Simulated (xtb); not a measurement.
C3H7FOSi, SMILES C[SiH2][C@H](C=O)F. All values are semi-empirical tight-binding results from xtb (GFN2-xTB unless named), good for trends rather than for accurate numbers. Coordinates come from a GFN2-xTB optimisation. The structure was generated by enumeration; whether it is a known compound was not checked. Other conformers were not sampled.

Optimised geometry:

Bonds (Å): C1–Si2 1.894, C1–H7 1.087, C1–H8 1.087, C1–H9 1.085, Si2–C3 1.951, Si2–H10 1.465, Si2–H11 1.461, C3–F4 1.383, C3–C5 1.474, C3–H12 1.092, C5–O6 1.204, C5–H13 1.107. Angles (°): Si2–C1–H7 111.1, Si2–C1–H8 111.7, Si2–C1–H9 110.8, H7–C1–H8 107.6, H7–C1–H9 107.7, H8–C1–H9 107.6, C1–Si2–C3 105.5, C1–Si2–H10 111.8, C1–Si2–H11 113.9, C3–Si2–H10 106.5, C3–Si2–H11 106.0, H10–Si2–H11 112.4, Si2–C3–F4 108.8, Si2–C3–C5 108.7, Si2–C3–H12 109.8, F4–C3–C5 110.8, F4–C3–H12 107.1, C5–C3–H12 111.6, C3–C5–O6 124.6, C3–C5–H13 113.5, O6–C5–H13 121.8.

Question: Estimate the properties. (An estimate is asked for; the answer gives what the named calculation found.)

Answer: 
The orbital gap is 3.68 eV, the dipole moment is 3.17 D and the zero-point energy comes out as 56.3 kcal/mol. The G − E(el) at 298.15 K (modified RRHO) is 35.5 kcal/mol and the static polarisability (D4 model) is 69.5 bohr³. The solvation energy, GFN2-xTB/ALPB(water) comes out as -3.6 kcal/mol and the solvation energy, GFN2-xTB/ALPB(chcl3) comes out as -7.7 kcal/mol.

Computed atomic charges and the Wiberg bond orders between heavy atoms:
charges (e) C1 -0.21, Si2 0.48, C3 0.01, F4 -0.27, C5 0.19, O6 -0.35, H7 0.07, H8 0.06, H9 0.04, H10 -0.06, H11 -0.05, H12 0.06, H13 0.03. Bond orders C1–Si2 0.95, Si2–C3 0.72, C3–F4 0.94, C3–C5 1.08, C5–O6 1.86.
